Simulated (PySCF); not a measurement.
Metal–ligand bonds in Cd(OCH3)1–Y. All species are isolated molecules in the gas phase. One relaxed conformer stands for each flexible species; it need not be the lowest. Multiplicities are imposed; where one is given, others were not computed. Strings in code marks are SMILES.

All values below come from TPSSh-D3(BJ)/def2-TZVP // r2SCAN-D4/def2-SVP in PySCF. 

```tsv
species	mean distance from the central atom to its bonded neighbours (Å)	HOMO (eV)
Y = Cl	2.123	-6.71
Y = F	1.942	(withheld)
Y = OH ([Cd(OCH3)(OH)])	1.963	-6.43
Y = NH2 ([Cd(OCH3)(NH2)])	1.990	-6.05
Y = CH3 ([Cd(OCH3)(CH3)])	2.031	(withheld)
Y = OCH3 ([Cd(OCH3)2])	1.966	(withheld)
free radical OH (`[OH]`)	–	–
free radical N(CH3)2 (`C[N]C`)	–	–
```

### Question
Fill in the missing entries.

### Answer

- Y = F, HOMO (eV): -6.75
- Y = CH3 ([Cd(OCH3)(CH3)]), HOMO (eV): -5.96
- Y = OCH3 ([Cd(OCH3)2]), HOMO (eV): -6.35
